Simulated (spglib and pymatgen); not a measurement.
This cell was written in a non-standard basis with a shifted origin.

```yaml
crystal:
  lattice:
    - [3.29496, -7.47579, 8.08132]
    - [-3.41418, 9.31032, -5.80631]
    - [-5.42787, 5.51730, -8.49409]
  atoms:
    - { symbol: Mn, position: [0.04733, 0.35146, 0.95300] }
    - { symbol: Mn, position: [0.54733, 0.85146, 0.45300] }
    - { symbol: Mo, position: [0.29733, 0.60146, 0.20300] }
    - { symbol: Mo, position: [0.79733, 0.10146, 0.70300] }
    - { symbol: N, position: [0.91390, 0.88470, 0.15290] }
    - { symbol: N, position: [0.18076, 0.81822, 0.75310] }
    - { symbol: N, position: [0.41390, 0.05136, 0.98624] }
    - { symbol: N, position: [0.68076, 0.65156, 0.91976] }
```

### Question
What is the symmetry of this crystal? Give space group, standard cell and sites.

### Answer
Hexagonal, point group 6/mmm, Pearson symbol hP8; the primitive cell holds 8 atoms. Sites, in one of the equivalent choices of origin:

Space group P6₃/mmc (No. 194); a = b = 2.925 Å, c = 11.113 Å, α = β = 90.00°, γ = 120.00°

```csv
atom,site,symmetry,x,y,z
Mn,2a,-3m.,0.0000,0.0000,0.0000
Mo,2b,-6m2,0.0000,0.0000,0.2500
N,4f,3m.,0.3333,0.6667,0.1334
```

Structure: Materials Project mp-9374, relaxed with DFT. By spglib and pymatgen, symprec 0.01 Å.
